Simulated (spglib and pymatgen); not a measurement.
## Ti4Tl2O9 in C2/m

```cif
data_O36Ti16Tl8
_chemical_formula_sum 'Ti16 Tl8 O36'
_space_group_name_H-M_alt 'C2/m'
_space_group_IT_number 12
_space_group_name_Hall '-C 2y'
_cell_length_a 19.17348
_cell_length_b 3.77410
_cell_length_c 12.09408
_cell_angle_alpha 90.000
_cell_angle_beta 106.699
_cell_angle_gamma 90.000
loop_
_atom_site_label
_atom_site_type_symbol
_atom_site_symmetry_multiplicity
_atom_site_Wyckoff_symbol
_atom_site_fract_x
_atom_site_fract_y
_atom_site_fract_z
_atom_site_occupancy
Ti1 Ti 4 i 0.24580 0.00000 0.16740 1
Ti2 Ti 4 i 0.16460 0.00000 0.62340 1
Ti3 Ti 4 i 0.12800 0.00000 0.86240 1
Ti4 Ti 4 i 0.20390 0.00000 0.39700 1
Tl1 Tl 4 i 0.08260 0.50000 0.08680 1
Tl2 Tl 4 i 0.01270 0.50000 0.32170 1
O1 O 4 i 0.26780 0.50000 0.20090 1
O2 O 4 i 0.30560 0.00000 0.35820 1
O3 O 4 i 0.34510 0.00000 0.14430 1
O4 O 4 i 0.26850 0.00000 0.57770 1
O5 O 4 i 0.08920 0.00000 0.68240 1
O6 O 4 i 0.04080 0.00000 0.87740 1
O7 O 4 i 0.12700 0.00000 0.46230 1
O8 O 4 i 0.16540 0.00000 0.24220 1
O9 O 4 i 0.18490 0.00000 0.02660 1
```

Q: Do the factor-group analysis of the Γ-point phonons.

A: Point group 2/m, 30 atoms in the primitive cell, 90 modes. Γ = 30Ag + 15Bg + 15Au + 30Bu. Acoustic: Au + 2Bu. IR active: 14Au + 28Bu. Raman active: 30Ag + 15Bg. Silent: none. (Labels as in phonopy's character tables, standard setting.)

Q: Which tensor components does the point group allow?

A: 
| Quantity | Value |
|---|---|
| Point group | 2/m |
| Centre of inversion | yes |
| Chiral (Sohncke) group | no |
| Spontaneous polarisation | forbidden |
| Dielectric tensor | 4 independent; non-zero ε11, ε22, ε33, ε13 |
| Piezoelectric tensor | all zero |
| Elastic tensor | 13 independent; non-zero C11, C12, C13, C15, C22, C23, C25, C33, C35, C44, C46, C55, C66 |

(Cartesian frame: b along y, a along x; Voigt indices.)

The structure is the DFT-relaxed one (GGA, GGA+U or r2SCAN) of Materials Project entry mp-540598. By spglib and pymatgen, symprec 0.01 Å.
